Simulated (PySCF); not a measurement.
C2HO3, multiplicity 2. Atoms are numbered in the order given.

```xyz
6

O      0.0880     2.0800     0.0000
C      0.0789     0.9139     0.0000
C     -0.1037    -0.4828     0.0000
O     -1.2309    -0.9637     0.0000
O      1.0595    -1.1750     0.0000
H      0.8165    -2.1162     0.0000
```
Charge 0, spin multiplicity 2.

The structure is a stationary point at B3LYP-D3(BJ)/def2-SVP. The geometry has at least one imaginary mode, so it is a saddle point at that level. The isomer is the one that the SMILES or the coordinates give; other isomers of the formula were not compared. One conformer was computed; it need not be the lowest.

Level of theory: PBE/def2-TZVP (PySCF).

Isolated molecule, no solvent.

```
Quantity                                                                                                         Value
---------------------------------------------------------------------------------------------  -----------------------
total energy                                                                                        -302.24068 hartree
point group                                                                                                         Cs
α spin, highest occupied and lowest empty level                                                     -4.69 and -3.18 eV
β spin, highest occupied and lowest empty level                                                     -7.34 and -3.67 eV
dipole moment                                                                                                   1.73 D
quadrupole, principal values (traceless, Buckingham form, about the centre of nuclear charge)    -6.71, 0.80, 5.92 D·Å
mean static polarisability                                                                        35.0 bohr³ (5.19 Å³)
polarisability, principal values                                                                20.5, 31.7, 52.8 bohr³
⟨S²⟩                                                                                           0.752 (pure state 0.75)
```
